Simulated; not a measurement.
## GaGeHPb (built on the sites of a database entry of CaGaGeH): a soft mode frozen in

Aim: this structure of GaGeHPb (built on the sites of a database entry of CaGaGeH) is to be tested for unstable modes, and one is followed downhill.

Method: DFT PBEsol, scalar-relativistic, plane waves, PAW.

The structure was built from a prototype and need not be the compound's stable phase.

## (1) The structure

The structure is trigonal, space group P3m1 (No. 156). The conventional cell has a = 4.197 Å, b = 4.197 Å, c = 4.807 Å, α = 90.00°, β = 90.00°, γ = 120.00°. Nearest to Pb lie 3 H at 2.46 Å. Nearest to Ga lie 1 H at 1.73 Å and 3 Ge at 2.52 Å. Nearest to Ge lie 3 Ga at 2.52 Å. Nearest to H lie 1 Ga at 1.73 Å. Farther neighbours are not listed.

Coordinates:

```cif
data_structure
_symmetry_space_group_name_H-M 'P 1'
_symmetry_Int_Tables_number 1
_cell_length_a 4.1969
_cell_length_b 4.1969
_cell_length_c 4.8065
_cell_angle_alpha 90.000
_cell_angle_beta 90.000
_cell_angle_gamma 120.000
_cell_volume 73.32
loop_
_atom_site_label
_atom_site_type_symbol
_atom_site_fract_x
_atom_site_fract_y
_atom_site_fract_z
_atom_site_occupancy
Pb1 Pb 0.33333 0.66667 0.01197 1
Ga2 Ga 0.00000 0.00000 0.56389 1
Ge3 Ge 0.66667 0.33333 0.41917 1
H4 H 0.00000 0.00000 0.92378 1
```

## (2) The dispersion

The cell comes from relaxations at this level that are not shown. Stability and thermal properties need the whole zone. Linear response on a 3×3×2 q mesh gives force constants as far as a supercell of that size would.

input.yaml

```yaml
crystal:
  lattice:
    - [4.1969036158, 0.0, 0.0]
    - [-2.0984518079, 3.6346251485, 0.0]
    - [0.0, 0.0, 4.8065094935]
  atoms:
    - { symbol: Pb, position: [0.3333333333, 0.6666666667, 0.011971304] }
    - { symbol: Ga, position: [0.0, 0.0, 0.5638872226] }
    - { symbol: Ge, position: [0.6666666667, 0.3333333333, 0.419165665] }
    - { symbol: H, position: [0.0, 0.0, 0.9237758083] }
kpoints:
  mp_grid: { grid: [12, 12, 10] }
hamiltonian:
  xc: pbesol
scf:
  occupations: { method: methfessel_paxton, width: 0.2 }
output:
  eigenvalues: true
phonons:
  method: dfpt
  qmesh: [3, 3, 2]
  temperatures: { t_max: 1000, t_step: 50 }
  qpath:
    path:
      - [[0.0, 0.0, 0.0], [0.5, 0.0, 0.0], [0.33333333, 0.33333333, 0.0], [0.0, 0.0, 0.0], [0.0, 0.0, 0.5], [0.5, 0.0, 0.5], [0.33333333, 0.33333333, 0.5], [0.0, 0.0, 0.5]]
      - [[0.5, 0.0, 0.5], [0.5, 0.0, 0.0]]
      - [[0.33333333, 0.33333333, 0.5], [0.33333333, 0.33333333, 0.0]]
    npoints: 10
```

Command:

```
dft run input.yaml --threads 8 --pin off --max-ram 14336MiB --backend cpu --events-out ev --progress --plain --runs-dir out
```

Numbers of over 12 decimals in the logs are rounded to 6 here.

Output:

```text
Warning: phonons: the dynamical matrix that this run interpolates holds no multipole term above the dipole-dipole one, and a site of this crystal is no centre of inversion, so its interpolated transverse optical and acoustic branches and sound speeds can stay off near Gamma, and the density of states and the thermodynamics with them. What a run solves at a wave vector of phonons.qpoints, Gamma apart, where the deck admits one, is free of this, and under fd what a larger phonons.supercell samples
Engine: dft, x86_64-unknown-linux-gnu
Pseudopotentials: kind: paw
Pseudopotential: Pb, paw, valence charge 14, recommended cutoff 420 eV (normal), Pb.paw
Pseudopotential: Ga, paw, valence charge 13, recommended cutoff 420 eV (normal), Ga.paw
Pseudopotential: Ge, paw, valence charge 14, recommended cutoff 420 eV (normal), Ge.paw
Pseudopotential: H, paw, valence charge 1, recommended cutoff 420 eV (normal), H.paw
Functional definition: PBEsol
  exchange = pbesol_x
  correlation = pbesol_c
Crystal: 4 atoms, lattice volume = 73.319 Å³
Basis set: ecut = 420 eV, 1415 PW (Γ), exchange–correlation on 60×60×72 points (8 copies of the dense FFT grid, shifted against one another)
Bands: 26, of which v1, the nominal top of the filled ones, is band 21 counted from 1 (20 counted from 0)
Symmetry: 6 space group operations
k-points: 162 of 1440 (time reversal used)
Non-local potential: Pb, projectors of the file, l = 0: 2, l = 1: 2, l = 2: 2, l = 3: 2
Non-local potential: Ga, projectors of the file, l = 0: 2, l = 1: 2, l = 2: 3, l = 3: 1
Non-local potential: Ge, projectors of the file, l = 0: 2, l = 1: 2, l = 2: 3, l = 3: 1
Non-local potential: H, projectors of the file, l = 0: 2, l = 1: 1
PAW form: soft (Blöchl's): semilocal exchange-correlation on the pseudo side does not see the compensation charge
PAW frozen core: Pb, regenerated for the run's functional, and the local potential with it (the file was generated under x = pbe(κ = 0.804, μ = 0.219515), c = pbe(β = 0.066725))
PAW frozen core: Ga, regenerated for the run's functional, and the local potential with it (the file was generated under x = pbe(κ = 0.804, μ = 0.219515), c = pbe(β = 0.066725))
PAW frozen core: Ge, regenerated for the run's functional, and the local potential with it (the file was generated under x = pbe(κ = 0.804, μ = 0.219515), c = pbe(β = 0.066725))
PAW one-centre angular grid: Pb, 590 points (default); XC on 64 Gauss nodes
PAW one-centre angular grid: Ga, 590 points (default); XC on 64 Gauss nodes
PAW one-centre angular grid: Ge, 590 points (default); XC on 64 Gauss nodes
PAW one-centre angular grid: H, 110 points (default); XC on 64 Gauss nodes
Initial density: superposition of atomic densities (neutral atoms: chi_scale 0, normalization atom), corrected by the library's trained network
Initial wavefunctions: pseudopotential atomic-orbital guess
Functional: x = pbesol(κ = 0.804, μ = 0.123457), c = pbesol(β = 0.046)
SCF iter   1: F=—  HF=-19766.578228 eV  |F-HF|=—  |Δ(HF+E_count)|=         —  Δρ=3.19e-3  dr2=8.45e-3  ethr=1.77e-3  ⟨swp⟩=5.9  Hψ=17921  notcnv=0
preconditioner: auto → Kerker (q_TF=auto, 2.486 Å⁻¹)  [metal: Δε(μ)=0.111 eV  Ē_g=18.105 eV  σ=0.200 eV  W_gap=0.44  n_scr=20 (ndim 8)  ℏωp=28.1 eV  f_vac=0.000  D(μ)=0.33/eV (n_scr^D=0)]
SCF iter   2: F=—  HF=-19766.574185 eV  |F-HF|=—  |Δ(HF+E_count)|=   4.04e-3  S|Δr|=    0.00e0  Δρ=1.88e-3  dr2=3.44e-3  ethr=2.01e-5  ⟨swp⟩=2.0  Hψ=6371  notcnv=0
SCF iter   3: F=—  HF=-19766.573423 eV  |F-HF|=—  |Δ(HF+E_count)|=   7.62e-4  S|Δr|=    0.00e0  Δρ=6.88e-4  dr2=4.63e-4  ethr=8.18e-6  ⟨swp⟩=2.2  Hψ=6198  notcnv=0
SCF iter   4: F=—  HF=-19766.573233 eV  |F-HF|=—  |Δ(HF+E_count)|=   1.90e-4  S|Δr|=    0.00e0  Δρ=3.71e-4  dr2=8.06e-5  ethr=1.10e-6  ⟨swp⟩=2.0  Hψ=5905  notcnv=0
SCF iter   5: F=—  HF=-19766.573235 eV  |F-HF|=—  |Δ(HF+E_count)|=   2.20e-6  S|Δr|=    0.00e0  Δρ=1.28e-4  dr2=1.67e-5  ethr=1.92e-7  ⟨swp⟩=3.0  Hψ=8632  notcnv=0
SCF iter   6: F=—  HF=-19766.573225 eV  |F-HF|=—  |Δ(HF+E_count)|=   9.94e-6  S|Δr|=    0.00e0  Δρ=4.99e-5  dr2=2.16e-6  ethr=3.98e-8  ⟨swp⟩=2.0  Hψ=7527  notcnv=0
SCF iter   7: F=—  HF=-19766.573226 eV  |F-HF|=—  |Δ(HF+E_count)|=   5.63e-7  S|Δr|=    0.00e0  Δρ=3.01e-5  dr2=7.09e-7  ethr=5.14e-9  ⟨swp⟩=2.0  Hψ=7532  notcnv=0
SCF iter   8: F=—  HF=-19766.573225 eV  |F-HF|=—  |Δ(HF+E_count)|=   3.90e-7  S|Δr|=    0.00e0  Δρ=7.65e-6  dr2=1.16e-7  ethr=1.69e-9  ⟨swp⟩=2.0  Hψ=7417  notcnv=0
SCF iter   9: F=—  HF=-19766.573225 eV  |F-HF|=—  |Δ(HF+E_count)|=   2.56e-8  S|Δr|=    0.00e0  Δρ=2.12e-6  dr2=8.81e-9  ethr=2.76e-10  ⟨swp⟩=3.0  Hψ=7524  notcnv=0
SCF iter  10: F=—  HF=-19766.573225 eV  |F-HF|=—  |Δ(HF+E_count)|=   1.65e-9  S|Δr|=    0.00e0  Δρ=6.78e-7  dr2=6.38e-10  ethr=2.10e-11  ⟨swp⟩=2.0  Hψ=5032  notcnv=0
SCF iter  11: F=—  HF=-19766.573225 eV  |F-HF|=—  |Δ(HF+E_count)|=  4.00e-11  S|Δr|=    0.00e0  Δρ=2.55e-7  dr2=5.03e-11  ethr=1.52e-12  ⟨swp⟩=2.3  Hψ=5958  notcnv=0
SCF iter  12: F=-19766.573225 eV  HF=-19766.573225 eV  |F-HF|=3.64e-12  |Δ(HF+E_count)|=  3.64e-12  S|Δr|=    0.00e0  Δρ=4.51e-8  dr2=2.12e-12  ethr=1.00e-12  ⟨swp⟩=7.9  Hψ=20215  notcnv=0
SCF 1 converged in 12 iterations: F = -19766.573225 eV  dr2 = 2.12e-12
  greatest PAW one-centre occupation: 0.998 electrons in one spin orbital (limit 2), on the Ge atom at site 2 (counted from 0), in its partial waves of l = 2
Initial density: read from a saved state, or passed on in memory by an earlier SCF of this step, an earlier step, the calling program or the single point that the run made first
iter 1 solved again at ethr=1.37e-7 eV; its pass at ethr=3.10e-3 eV (dr2=5.75e-5 eV) is discarded
SCF iter   1: F=—  HF=-19766.573227 eV  |F-HF|=—  |Δ(HF+E_count)|=         —  Δρ=8.22e-7  dr2=3.63e-10  ethr=1.37e-7  ⟨swp⟩=3.3  Hψ=29197  notcnv=0
eigensolver tolerance schedule: the retry pair's looser diagonalisation over-reported the residual by 158369.15 of it (diagonalisation noise at an unbounded share of the residual, at the tolerance the schedule requests for it); recorded, not acted on — ethr = c·dr2/N_el stays at c = 1.0e-1
preconditioner: auto → Kerker (q_TF=auto, 2.486 Å⁻¹)  [metal: Δε(μ)=0.122 eV  Ē_g=18.158 eV  σ=0.200 eV  W_gap=0.48  n_scr=20 (ndim 8)  ℏωp=28.1 eV  f_vac=0.000  D(μ)=0.33/eV (n_scr^D=0)]
SCF iter   2: F=—  HF=-19766.573225 eV  |F-HF|=—  |Δ(HF+E_count)|=   1.23e-6  S|Δr|=    0.00e0  Δρ=6.33e-7  dr2=1.64e-10  ethr=1.00e-12  ⟨swp⟩=3.6  Hψ=12033  notcnv=0
SCF iter   3: F=—  HF=-19766.573225 eV  |F-HF|=—  |Δ(HF+E_count)|=  1.93e-10  S|Δr|=    0.00e0  Δρ=3.34e-7  dr2=4.75e-11  ethr=1.00e-12  ⟨swp⟩=2.0  Hψ=5022  notcnv=0
SCF iter   4: F=-19766.573225 eV  HF=-19766.573225 eV  |F-HF|=1.46e-11  |Δ(HF+E_count)|=  5.09e-11  S|Δr|=    0.00e0  Δρ=1.39e-7  dr2=9.74e-12  ethr=1.00e-12  ⟨swp⟩=2.5  Hψ=12399  notcnv=0
SCF 2 converged in 4 iterations: F = -19766.573225 eV  dr2 = 9.74e-12
phonons: the bands overlap, so this run is a metal and interpolates without the dipole-dipole term. If the crystal is really an insulator or semiconductor, its LO-TO splitting is missing
NSCF: frozen V_eff on 162 k-points
NSCF: frozen V_eff on 398 k-points
DFPT response loops at q = (0, 0, 0) (fractional): preconditioner auto → Kerker (q_TF=auto, 2.486 Å⁻¹) (partly filled bands, converged f_vac=0.000); β = 1.00, the filter's whole step (`scf.mixing.beta` (0.50) is not read by the response loops under this deck's `scf.mixing.preconditioner`; to damp them name `kerker` or `kerker_dos`, under which they read `scf.mixing.beta`, and type it under 1.00, their step now; both keys bind the ground state too); Broyden in place of MSR1
NSCF: frozen V_eff on 796 k-points
DFPT response loops at q = (0, 0, -0.5) (fractional): mixed as the last ones told, above
NSCF: frozen V_eff on 1560 k-points
DFPT response loops at q = (0, 0.333333, 0) (fractional): mixed as the last ones told, above
NSCF: frozen V_eff on 1560 k-points
DFPT response loops at q = (0, 0.333333, -0.5) (fractional): mixed as the last ones told, above
NSCF: frozen V_eff on 1464 k-points
DFPT response loops at q = (0.333333, 0.333333, 0) (fractional): mixed as the last ones told, above
NSCF: frozen V_eff on 1464 k-points
DFPT response loops at q = (0.333333, 0.333333, -0.5) (fractional): mixed as the last ones told, above
SCF converged after 12 iterations
Stability not checked: this state was not tested for a lower state beside it, because cold or Methfessel-Paxton smearing, or corrected tetrahedra, fill the levels in a way that the test cannot read (fill_not_monotonic; see scf.lower_state_search)
Free energy (F): -19766.573225 eV
Harris-Foulkes:  -19766.573225 eV  (|F-HF|=3.64e-12)
Internal energy: -19766.577509 eV  (E = F + TS)
E sigma→0 (E₀):  -19766.574296 eV
Entropy (-TS):   0.004284 eV (1.071 meV/atom)
Fermi energy:    9.614955 eV
--- Per-component energies (eV) ---
  E_band       = -219.144862
  E_kinetic    = 528.481836
  E_local      = -5388.609854  (includes V_loc(G=0)·N_el)
  E_nonlocal   = 1197.178517
  E_hartree    = 2383.009031
  E_xc         = -371.939533
  E_vxc        = -267.725662  (∫ρ·V_xc dr)
  E_paw        = -14181.274655  (= ΣΔE_a)
  E_vpaw       = -1054.487074  (= ΣTr[D̂ρ^β])
  E_aug_tail   = -0.000644  (compensation charges beyond the density's cutoff)
  E_ewald      = -3935.265238
  E_core_change = 1.843031  (= ΣΔE_core)
  E_smearing   = 0.004284  (= −TS)
  E_closure    = -0.000000  (closes the sum)
  Σ components = -19766.573225   (vs F -19766.573225, Δ=0.00e0)
--- Band table (eV; the first three rows and the last of 162) ---
  k-point 0: bands = [... 17 lower, 4.8057, 8.9277, 9.4296, 9.4296, 10.6453, 10.6453, 10.6668, 14.9738, ... 1 higher]
  k-point 1: bands = [... 17 lower, 5.2579, 8.9979, 9.4358, 9.4358, 10.6745, 10.7229, 10.7229, 14.6951, ... 1 higher]
  k-point 2: bands = [... 17 lower, 6.0848, 9.2091, 9.4538, 9.4538, 10.6866, 10.9495, 10.9495, 14.1064, ... 1 higher]
  k-point 161: bands = [... 17 lower, 2.5754, 4.3471, 5.2325, 6.3340, 13.8096, 14.0440, 14.6769, 14.9842, ... 1 higher]
--- Phonons (Γ-DFPT): 8 representative perturbations + reference (Σ response iterations 30) ---
  ASR residual: 3.156e-5 → 0.000e0 eV/Å²; symmetrization residual: 1.536e-6 eV/Å²
  ASR residual per site (eV/Å²): 3.16e-5 5.27e-6 2.97e-7 1.68e-6
  Γ frequencies (cm⁻¹): -29.59 -29.59 0.00 0.00 0.00 79.40 134.63 208.23 208.23 469.35 469.35 1151.80
--- Phonons (arbitrary-q DFPT): 6 irreducible q on the 3×3×2 mesh ---
  q = [0.0000, 0.0000, 0.0000] (star 1, of the zone-centre solve; hermiticity 4.41e-7, symmetrization 2.02e-12): -29.59 -29.59 -0.00 -0.00 0.00 79.40 134.63 208.23 208.23 469.35 469.35 1151.80
  q = [0.0000, 0.0000, -0.5000] (star 1, 8 solved perturbations in 2240 linear systems a pass and spin channel, the states on 398 of 1440 k-point pairs; hermiticity 3.13e-7, symmetrization 4.01e-12): 26.19 26.19 66.87 70.24 70.24 94.77 139.99 214.71 214.71 527.56 527.56 1186.49
  q = [0.0000, 0.3333, 0.0000] (star 6, 12 solved perturbations on 780 of 1440 k-point pairs; hermiticity 5.35e-7, symmetrization 1.38e-13): 10.20 41.38 50.27 61.61 87.77 97.42 153.75 210.01 213.59 495.55 612.86 1135.81
  q = [0.0000, 0.3333, -0.5000] (star 6, 12 solved perturbations on 780 of 1440 k-point pairs; hermiticity 3.09e-7, symmetrization 1.53e-13): 20.74 24.18 37.26 71.56 79.23 99.90 153.73 206.81 212.99 495.56 602.49 1123.46
  q = [0.3333, 0.3333, 0.0000] (star 2, 8 solved perturbations in 3976 linear systems a pass and spin channel, the states on 732 of 1440 k-point pairs; hermiticity 4.21e-7, symmetrization 1.43e-7): 29.46 35.83 40.32 84.21 93.66 95.42 169.04 179.67 221.23 533.68 608.92 1105.34
  q = [0.3333, 0.3333, -0.5000] (star 2, 8 solved perturbations in 3976 linear systems a pass and spin channel, the states on 732 of 1440 k-point pairs; hermiticity 3.81e-7, symmetrization 1.23e-7): 14.49 36.60 49.15 78.43 86.59 99.74 168.53 185.03 222.83 560.08 631.07 1125.24
  sum rule: each row above includes the acoustic sum rule's correction from the zone centre's row sums; it moved no ω² by more than (0.67 cm⁻¹)²
  mesh force constants: q→R imaginary residual 2.22e-16; ASR residual 3.156e-5 → 0.000e0 eV/Å²; symmetrization residual 6.217e-15 eV/Å²
  interpolated dispersion: 93 rows × 12 modes
  density of states and harmonic sums: on the 18×18×14 q-mesh, interpolated from the force constants of a 3×3×2 supercell (no non-analytic term)
  largest difference from the sums on the solved wave vectors: F 5.78e-2 eV, S 7.70e-5 and C_V 1.92e-5 eV/K
  zero-point energy: 0.195274 eV/cell   skipped modes (ω ≤ 0): 39, of them read as no rigid motion or as one in doubt: 36 (5.379e-2 modes/cell left out, lowest -29.59 cm⁻¹)   left out of the sums: 4.54e-3 of the cell's modes: C_V's classical limit lies that fraction below 3 k_B per atom; for a crystal, a wire or a layer, F and S can be off by more, and a phonons.interpolated_qmesh denser along its periods is the remedy for the sampling
```

Wall time 11 min (8 threads of AMD EPYC 7R13 (Zen 3), shared host); peak memory 3.9 GiB.

The column dr2 measures how far the density is from self-consistency, as an energy; F and HF (Harris–Foulkes) agree once it is small.

This step gave:

```
volume per atom                                         : 18.33 Å³
gap on the k-mesh                                       : 0 eV
sum-rule residual before enforcement                    : 3.16e-5 eV/Å²
lowest frequency on the path                            : -29.59 cm⁻¹
point group                                             : 3m
highest frequency on the path or at a solved wavevector : 1186 cm⁻¹
highest optical mode at the zone centre (no LO-TO term) : 1152 cm⁻¹
lowest optical zone-centre mode                         : -29.59 cm⁻¹
lowest mode on the q mesh (acoustic modes at Γ apart)   : -29.59 cm⁻¹
```

Frequencies (cm⁻¹) solved at each irreducible wavevector; negative means imaginary. Frequencies by wavevector, by row:

| q in reciprocal lattice units | star | mode 1 | mode 2 | mode 3 | mode 4 | mode 10 | mode 11 | mode 12 |
| --- | --- | --- | --- | --- | --- | --- | --- | --- |
| 0 0 0 | 1 | -29.6 | -29.6 | 0 | 0 | 469.4 | 469.4 | 1152 |
| 0 0 -0.5 | 1 | 26.2 | 26.2 | 66.9 | 70.2 | 527.6 | 527.6 | 1186 |
| 0 0.3333 0 | 6 | 10.2 | 41.4 | 50.3 | 61.6 | 495.6 | 612.9 | 1136 |
| 0 0.3333 -0.5 | 6 | 20.7 | 24.2 | 37.3 | 71.6 | 495.6 | 602.5 | 1124 |
| 0.3333 0.3333 0 | 2 | 29.5 | 35.8 | 40.3 | 84.2 | 533.7 | 608.9 | 1105 |
| 0.3333 0.3333 -0.5 | 2 | 14.5 | 36.6 | 49.1 | 78.4 | 560.1 | 631.1 | 1125 |

Interpolated from a 3×3×2 q mesh. The phonon branches at the labelled points (cm⁻¹):

| point | branch 1 | branch 2 | branch 3 | branch 4 | branch 9 | branch 10 | branch 11 | branch 12 |
| --- | --- | --- | --- | --- | --- | --- | --- | --- |
| Γ | -30 | -30 | 0 | 0 | 208 | 469 | 469 | 1152 |
| halfway | 4 | 34 | 46 | 55 | 214 | 491 | 571 | 1144 |
| M | 3 | 48 | 53 | 64 | 214 | 496 | 649 | 1124 |
| halfway | 14 | 43 | 45 | 81 | 218 | 513 | 630 | 1115 |
| K | 30 | 36 | 40 | 84 | 221 | 534 | 609 | 1105 |
| halfway | 22 | 29 | 48 | 66 | 216 | 501 | 584 | 1139 |
| Γ | -30 | -30 | 0 | 0 | 208 | 469 | 469 | 1152 |
| halfway | 13 | 13 | 46 | 50 | 212 | 499 | 499 | 1169 |
| A | 26 | 26 | 67 | 70 | 215 | 528 | 528 | 1186 |
| halfway | 20 | 28 | 41 | 71 | 213 | 501 | 574 | 1140 |
| L | 20 | 22 | 38 | 72 | 213 | 496 | 634 | 1112 |
| halfway | 15 | 33 | 43 | 76 | 219 | 527 | 633 | 1119 |
| H | 14 | 37 | 49 | 78 | 223 | 560 | 631 | 1125 |
| halfway | 21 | 30 | 38 | 73 | 216 | 506 | 584 | 1133 |
| A | 26 | 26 | 67 | 70 | 215 | 528 | 528 | 1186 |
| jump to L | 20 | 22 | 38 | 72 | 213 | 496 | 634 | 1112 |
| halfway | 15 | 32 | 50 | 68 | 214 | 496 | 641 | 1118 |
| M | 3 | 48 | 53 | 64 | 214 | 496 | 649 | 1124 |
| jump to H | 14 | 37 | 49 | 78 | 223 | 560 | 631 | 1125 |
| halfway | 26 | 32 | 44 | 87 | 222 | 547 | 620 | 1115 |
| K | 30 | 36 | 40 | 84 | 221 | 534 | 609 | 1105 |

Symmetry leaves 6 wavevectors to solve. The lowest mode among them, the acoustic zeros apart, lies at Γ and is imaginary, 29.6i cm⁻¹, so the energy falls along it.

## (3) The mode frozen in, largest atomic shift 0 Å

The mode followed lies at Γ with frequency 29.6i cm⁻¹ and is 2-fold degenerate, the softest among the wavevectors solved. At small amplitude the distorted cell has space group no. 1 by a symmetry search on the positions. The undistorted cell that holds it gives the zero of energy on the same k mesh.

input.yaml, the sections that differ from step 2:

```yaml
output:
  forces: true
  stress: true
  eigenvalues: true
# crystal, kpoints, hamiltonian, scf: as in step 2
# phonons: removed
```

Output:

```text
[...]
Crystal: 4 atoms, lattice volume = 73.319 Å³
Basis set: ecut = 420 eV, 1415 PW (Γ), exchange–correlation on 60×60×72 points (8 copies of the dense FFT grid, shifted against one another)
Bands: 26, of which v1, the nominal top of the filled ones, is band 21 counted from 1 (20 counted from 0)
Symmetry: 6 space group operations
[...]
k-points: 162 of 1440 (time reversal used)
[...]
k-point 0: bands = [... 17 lower, 4.8057, 8.9277, 9.4295, 9.4295, 10.6453, 10.6453, 10.6668, 14.9738, ... 1 higher]
  k-point 1: bands = [... 17 lower, 5.2579, 8.9979, 9.4357, 9.4357, 10.6744, 10.7229, 10.7229, 14.6951, ... 1 higher]
  k-point 2: bands = [... 17 lower, 6.0848, 9.2092, 9.4537, 9.4537, 10.6866, 10.9495, 10.9495, 14.1064, ... 1 higher]
  k-point 161: bands = [... 17 lower, 2.5754, 4.3471, 5.2324, 6.3340, 13.8096, 14.0440, 14.6769, 14.9842, ... 1 higher]
[key lines of the parts left out:]
SCF converged after 9 iterations
Free energy (F): -19766.573225 eV
Fermi energy:    9.614948 eV
P = ⅓ Tr σ = 0.0052 GPa (0.052 kbar)
```

Elapsed: 3.2 s, on 8 threads; peak memory 0.65 GiB; 23 s of CPU time.

Numbers from this step:

```
pressure                         : 0.005212 GPa
energy from the undistorted cell : 0 meV/atom
```

The run ends at a pressure of 0.01 GPa, with forces up to 0.0010 eV/Å.

(Part 1 of 3 ends here.)

[Logs are printed without paths, hosts, clocks, repeated set-up lines and the standing remarks that a program may print on its own settings, such as how far it seeks lower states.]

[Hosts, paths, dates, database ids (printed as entryN), source tags and the programs' standing remarks are cut or masked in the printed files.]
